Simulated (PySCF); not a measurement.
Gas-phase reaction: 4 SiH3 + C5H8 (cyclic) + C3H4 (allene) ⇌ 4 vinylsilane

Computed with PySCF and rigid-rotor harmonic-oscillator thermochemistry at 1 bar. † marks an energy on the PBE0/def2-TZVP geometry and frequencies; other levels use their own. 6-31G* has spherical d functions here. Open shells (unrestricted): SiH3 (multiplicity 2); the rest are closed-shell singlets. B3LYP is the form with VWN-RPA correlation. The harmonic model lacks anharmonicity and excited electronic states, which grow with temperature; levels with a mode under 35 cm⁻¹ are left out. Internal rotation in vinylsilane is treated as a harmonic vibration of one conformer, which makes the entropy rough.

| level | ΔE electronic, kJ | ΔH°(298 K), kJ | ΔS°(298 K), J/K | ΔG°(1600 K), kJ |
|---|---|---|---|---|
| B3LYP/6-31G* | -587 | -567 | -257 | -186 |
| BLYP/def2-TZVP† | -605 | -585 | -255 | -209 |
| M06-2X/def2-TZVP† | -621 | -602 | -255 | -225 |
| PBE0/def2-SVP† | -561 | -541 | -255 | -165 |
| LDA/def2-TZVP† | -630 | -611 | -255 | -234 |
ΔH° is lowest at LDA/def2-TZVP† and highest at PBE0/def2-SVP†. No reference value is set beside these.
